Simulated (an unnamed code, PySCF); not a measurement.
Gas-phase reaction (SMILES): OB(O)c1ccccc1 [phenylboronic acid] + F (HF) -> OB(O)F [fluoroboronic acid] + c1ccccc1 [benzene]; hydrogen fluoride cleaves one B-C bond, a model of a ligand-exchange step.

Each molecule is optimised on its own at B3LYP-D3(BJ)/def2-TZVP (unnamed code), one conformer each, not searched for the lowest. Correlated levels leave the core frozen unless marked. Spin-orbit coupling is left out. Non-relativistic. CBS(X,Y): correlation extrapolated as X^-3; Hartree-Fock from the larger set. [CCSD(T)-MP2]/basis is that difference in the basis named. Unstable Hartree-Fock reference: OB(O)c1ccccc1, c1ccccc1. Thermal terms are rigid-rotor harmonic-oscillator values from B3LYP-D3(BJ) frequencies (unnamed code or PySCF) at 298.15 K and 1 atm. 1 Eh = 627.5095 kcal/mol.

```csv
species,"E, RI-MP2/CBS(cc-pVTZ,cc-pVQZ)+[CCSD(T)-MP2]/cc-pVTZ (unnamed code) (Eh)","E, PBE/def2-TZVPD (unnamed code) (Eh)",H - E (Eh)
OB(O)c1ccccc1,-407.79327,-407.92773,0.13358
F (HF),-100.39237,-100.39521,0.01259
OB(O)F,-276.31000,-276.34962,0.04166
c1ccccc1,-231.92167,-232.01963,0.10557
```

Work out ΔE and ΔH at 298.15 K at the first level, then ΔH at the second.


1. ΔE = [(-276.31000) + (-231.92167)] - [(-407.79327) + (-100.39237)] = -0.04603 Eh = -28.9 kcal/mol at RI-MP2/CBS(cc-pVTZ,cc-pVQZ)+[CCSD(T)-MP2]/cc-pVTZ.
2. The terms H - E add up to 0.00106 Eh, so ΔH = (-0.04603 + (0.00106))×627.5095 = -28.2 kcal/mol.
3. At PBE/def2-TZVPD the same steps give ΔE = -29.1 and ΔH = -28.4 kcal/mol, a shift of -0.2 from the first level.
4. These values are not checked against measurement here, since the tables used lack a sound gas-phase enthalpy of formation for at least one species.
